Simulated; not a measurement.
We look at the formation energy of BeSe (wurtzite, P6₃mc) from the elements. Reaction: Se (P3₁21) + Be (hcp) → BeSe (wurtzite). A negative value means that the right-hand side lies lower. The value is per atom of the solid.

BeSe (wurtzite, P6₃mc), 4 atoms in the cell, strained: lattice held at the given values; this is a structure built by hand that this text hasn't matched to a measured one, k-point mesh 9×9×5 on the run's own vectors.
```
BeSe
1.0
    3.61920     0.00000     0.00000
   -1.80960     3.13432     0.00000
    0.00000     0.00000     5.92742
Be Se
2 2
Direct
  0.66667   0.33333   0.99990
  0.33333   0.66667   0.49990
  0.66667   0.33333   0.62530
  0.33333   0.66667   0.12530
```

Se (P3₁21), 3 atoms in the cell, k-point mesh 12×12×8 on the run's own vectors. Conventional cell: a = 4.066 Å, b = 4.066 Å, c = 5.130 Å, α = 90.00°, β = 90.00°, γ = 120.00°.

Be (hcp, P6₃/mmc), 2 atoms in the cell, k-point mesh 30×30×16 on the run's own vectors. Conventional cell: a = b = 2.2155 Å, c = 3.4960 Å, α = β = 90.00°, γ = 120.00°.

Plane-wave PAW calculations with the program, its PAW set soft_1, cutoff 420 eV. The structures are at rest with PBE+D3(BJ), within the held lattices; other levels are single points on them. HSE06 runs on coarser k-point meshes, mended by the PBE difference between the two meshes. Some cells are metallic or hold partly filled levels, where a hybrid on a coarse mesh is less sure. Neutral cells; Fermi-Dirac smearing of at most 0.10 eV in the solids, energies taken to zero width. The lattices are those relaxed with PBE+D3(BJ) or held as stated, so at other levels the solids can be strained, which adds to the spread. A dispersion term (D3(BJ), or D4 for r2SCAN) was computed beside these levels and is taken off wherever the name lacks it. Space groups of crystals are read within 0.01 Å. No zero-point or thermal terms.

Give the value at the level PBE+D3(BJ).

-0.76 eV/atom, for Se (P3₁21) + Be (hcp) → BeSe (wurtzite).

What do the other levels give, and how wide is the spread?


```
Functional  value (eV/atom)  less PBE+D3(BJ)
----------  ---------------  ---------------
HSE06                 -0.98            -0.22
```

The levels shown span 0.22 eV/atom, from HSE06 (-0.98) to PBE+D3(BJ) (-0.76).
